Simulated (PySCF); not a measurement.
Gas-phase reaction: AlCl₃.H₂O + 2 Al₂O ⇌ 2 AlO + 3 AlCl + H₂O

Energies from PySCF, thermal terms from the rigid-rotor harmonic-oscillator model, ideal gas at 1 bar. † marks an energy on the PBE0/def2-TZVP geometry and frequencies; other levels use their own. Open shells (unrestricted): AlO (multiplicity 2); the rest are closed-shell singlets. B3LYP is the form with VWN-RPA correlation. Adducts (AlCl₃.H₂O) have no counterpoise correction, and HF, PBE, BLYP, B3LYP and PBE0 lack dispersion. AlCl₃.H₂O: computed as isolated molecules; such fragments, hydroxides, amides, oligomers or adducts are transient or little studied in the gas.

r2SCAN/def2-TZVP† gives ΔH°(298 K) = 951 kJ.

**Question.** What do B3LYP/def2-TZVP†, PBE/def2-SVP, PBE0/def2-SVP† give?

**Answer.** B3LYP/def2-TZVP†: 912 kJ; PBE/def2-SVP: 938 kJ; PBE0/def2-SVP†: 1007 kJ. For scale, ΔH°(298 K) is 951 kJ at this level, 999 kJ at ωB97M-V/def2-TZVP†, and runs from 833 to 1019 kJ over the 14 levels computed.
